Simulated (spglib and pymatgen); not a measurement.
```cif
data_Pd4Yb4Zn4
_chemical_formula_sum 'Yb4 Zn4 Pd4'
_space_group_name_H-M_alt 'Pnma'
_space_group_IT_number 62
_space_group_name_Hall '-P 2ac 2n'
_cell_length_a 6.98836
_cell_length_b 4.37309
_cell_length_c 7.77784
_cell_angle_alpha 90.000
_cell_angle_beta 90.000
_cell_angle_gamma 90.000
loop_
_atom_site_label
_atom_site_type_symbol
_atom_site_symmetry_multiplicity
_atom_site_Wyckoff_symbol
_atom_site_fract_x
_atom_site_fract_y
_atom_site_fract_z
_atom_site_occupancy
Yb1 Yb 4 c 0.01635 0.25000 0.69273 1
Zn1 Zn 4 c 0.16194 0.25000 0.07381 1
Pd1 Pd 4 c 0.28177 0.25000 0.39260 1
```

Task: Do the factor-group analysis of the Γ-point phonons.

Result: Point group mmm, 12 atoms in the primitive cell, 36 modes. Γ = 6Ag + 3B1g + 6B2g + 3B3g + 3Au + 6B1u + 3B2u + 6B3u. Acoustic: B1u + B2u + B3u. IR active: 5B1u + 2B2u + 5B3u. Raman active: 6Ag + 3B1g + 6B2g + 3B3g. Silent: 3Au. (Labels as in phonopy's character tables, standard setting.)

Structure: Materials Project mp-13025, relaxed with DFT. Worked out with spglib and pymatgen to 0.01 Å.
